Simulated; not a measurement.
Band structure of Na3Ca (P1, 4 atoms in the cell).

```xyz
4
Lattice="5.3546 0.0000 0.0000 0.0000 5.3546 0.0000 0.0000 0.0000 5.3546" Properties=species:S:1:pos:R:3 pbc="T T T"
Na     0.0242     2.6640     2.6739
Na     2.6740     0.0225     2.7007
Na     2.6593     2.6595    -0.0298
Ca    -0.0028     0.0086     0.0098
```

Level of theory: LDA (PW92), PAW files made with PBE (plane waves).

Settings: kpoints.mp_grid.grid = 4 4 4; hamiltonian.xc = lda; hamiltonian.pseudopotentials = {kind: paw} (the program's default PAW files); scf.occupations.method = gaussian; scf.occupations.width = 0.272 eV; kpoints.band_path.npoints = 8.

The starting cell comes from a database of computed structures (which also holds hypothetical and non-ambient phases and stackings), without a prior relaxation at this level. Its atoms were displaced at random from the sites of space group no. 221.

Levels in eV from the Fermi level, bands 15 to 22:
| point | 15 | 16 | 17 | 18 | 19 | 20 | 21 | 22 |
|---|---|---|---|---|---|---|---|---|
| Γ | -23.60 | -23.60 | -3.48 | 0.55 | 0.55 | 1.58 | 1.58 | 1.58 |
| X | -23.60 | -23.60 | -2.29 | -1.93 | 0.83 | 1.21 | 1.21 | 1.94 |
| M | -23.60 | -23.60 | -1.11 | -0.84 | -0.75 | -0.74 | 1.44 | 1.44 |
| R | -23.60 | -23.60 | 0.04 | 0.04 | 0.04 | 0.30 | 0.30 | 0.30 |

Bands cross the Fermi level along this path, so the cell is metallic at this level.

Keys are those of the program.
